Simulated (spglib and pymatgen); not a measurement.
MoRu$_{3}$ in P6₃/mmc

```cif
data_Mo2Ru6
_chemical_formula_sum 'Mo2 Ru6'
_space_group_name_H-M_alt 'P63/mmc'
_space_group_IT_number 194
_space_group_name_Hall '-P 6c 2c'
_cell_length_a 5.46418
_cell_length_b 5.46418
_cell_length_c 4.34151
_cell_angle_alpha 90.000
_cell_angle_beta 90.000
_cell_angle_gamma 120.000
loop_
_atom_site_label
_atom_site_type_symbol
_atom_site_symmetry_multiplicity
_atom_site_Wyckoff_symbol
_atom_site_fract_x
_atom_site_fract_y
_atom_site_fract_z
_atom_site_occupancy
Mo1 Mo 2 d 0.66667 0.33333 0.25000 1
Ru1 Ru 6 h 0.16612 0.33224 0.25000 1
```

**Question.** Decompose the zone-centre vibrations into irreducible representations and say which are IR or Raman active.

**Answer.** Point group 6/mmm, 8 atoms in the primitive cell, 24 modes. Γ = A1g + A2g + 2B1g + E1g + 3E2g + 2A2u + B1u + B2u + 3E1u + E2u. Acoustic: A2u + E1u. IR active: A2u + 2E1u. Raman active: A1g + E1g + 3E2g. Silent: A2g + 2B1g + B1u + B2u + E2u. (Labels as in phonopy's character tables, standard setting.)

The structure is the DFT-relaxed one (GGA, GGA+U or r2SCAN) of Materials Project entry mp-975834. By spglib and pymatgen, symprec 0.01 Å.
